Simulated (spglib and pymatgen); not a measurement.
```yaml
crystal:
  lattice:
    - [3.89231, 0.00000, 0.00000]
    - [0.00000, 3.89231, 0.00000]
    - [0.00000, 0.00000, 8.02629]
  atoms:
    - { symbol: Gd, position: [0.00000, 0.50000, 0.72582] }
    - { symbol: Gd, position: [0.50000, 0.00000, 0.27418] }
    - { symbol: S, position: [0.00000, 0.00000, 0.00000] }
    - { symbol: S, position: [0.50000, 0.50000, 0.00000] }
    - { symbol: S, position: [0.00000, 0.50000, 0.36707] }
    - { symbol: S, position: [0.50000, 0.00000, 0.63293] }
```

Task: Compute the reciprocal basis b1, b2, b3 (a_i·b_j = 2π δ_ij).

Result: rows in 1/Å:
```
1.6143  0.0000  0.0000
0.0000  1.6143  0.0000
0.0000  0.0000  0.7828
```

Zone volume 2.040 Å⁻³.

Task: Reduce the Γ-centred 6×6×4 Monkhorst–Pack mesh by symmetry and time reversal: how many points are left?

Result: 30 of 144.

Structure: Materials Project mp-1018706, relaxed with DFT. (spglib and pymatgen; tolerance 0.01 Å.)
